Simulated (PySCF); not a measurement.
Constitutional and geometric isomers with formula H6N2Si2. Isolated molecules, 0 K electronic values unless said otherwise. One relaxed conformer stands for each flexible species; it need not be the lowest. Strings in code marks are SMILES.

The numbers are results of PySCF with PBE-D3(BJ)/def2-TZVP, not measurements. Excitations are Tamm–Dancoff values on a coarser integration grid. The basis has no diffuse functions, so Rydberg states are missing or too high.

| species | S1 oscillator strength | HOMO (eV) | S1–T1 gap (TDA) (eV) |
|---|---|---|---|
| `N[SiH2]/[SiH]=N/[H]` | 0.004 | -5.98 | ___ |
| `N[SiH2]N=[SiH2]` | 0.015 | -5.82 | 0.25 |
| `N/[Si]([SiH3])=N/[H]` | ___ | -5.56 | 0.83 |
| `N/[SiH]=N/[SiH3]` | 0.000 | -5.79 | 0.39 |
| `[SiH](=N\[H])/N[SiH3]` (N–Si–N–Si torsion 180°) | ___ | -5.79 | 1.06 |

### Question
What belongs in the gaps?

### Answer

- `N[SiH2]/[SiH]=N/[H]`, S1–T1 gap (TDA) (eV): 0.63
- `N/[Si]([SiH3])=N/[H]`, S1 oscillator strength: 0.000
- `[SiH](=N\[H])/N[SiH3]` (N–Si–N–Si torsion 180°), S1 oscillator strength: 0.001
